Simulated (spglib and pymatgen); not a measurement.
**Tm(Al2Fe)4: a form to analyse**

```cif
data_Al8Fe4Tm
_chemical_formula_sum 'Tm1 Al8 Fe4'
_space_group_name_H-M_alt 'P 1'
_space_group_IT_number 1
_cell_length_a 6.62755
_cell_length_b 6.62755
_cell_length_c 6.62755
_cell_angle_alpha 98.276
_cell_angle_beta 98.276
_cell_angle_gamma 135.408
loop_
_space_group_symop_operation_xyz
  'x, y, z'
loop_
_atom_site_label
_atom_site_type_symbol
_atom_site_fract_x
_atom_site_fract_y
_atom_site_fract_z
_atom_site_occupancy
Tm1 Tm 0.00000 0.00000 0.00000 1
Al1 Al 0.33783 0.00000 0.33783 1
Al2 Al 0.66217 0.00000 0.66217 1
Al3 Al 0.00000 0.66217 0.66217 1
Al4 Al 0.00000 0.33783 0.33783 1
Al5 Al 0.28064 0.50000 0.78064 1
Al6 Al 0.71936 0.50000 0.21936 1
Al7 Al 0.50000 0.71936 0.21936 1
Al8 Al 0.50000 0.28064 0.78064 1
Fe1 Fe 0.00000 0.00000 0.50000 1
Fe2 Fe 0.00000 0.50000 0.00000 1
Fe3 Fe 0.50000 0.50000 0.50000 1
Fe4 Fe 0.50000 0.00000 0.00000 1
```

### Question
Find the space group, the conventional cell and the occupied Wyckoff positions.

### Answer
Tetragonal, point group 4/mmm, Pearson symbol tI26; the primitive cell holds 13 atoms. Sites, in one of the equivalent choices of origin:

Space group I4/mmm (No. 139); a = b = 8.672 Å, c = 5.029 Å, α = β = γ = 90.00°

```
atom  site  symmetry       x       y       z
----  ----  --------  ------  ------  ------
Tm      2a     4/mmm  0.0000  0.0000  0.0000
Al      8i      m2m.  0.0000  0.3378  0.0000
Al      8j      m2m.  0.0000  0.2194  0.5000
Fe      8f     ..2/m  0.2500  0.2500  0.2500
```

The structure is the DFT-relaxed one (GGA, GGA+U or r2SCAN) of Materials Project entry mp-1104873. (spglib and pymatgen; tolerance 0.01 Å.)
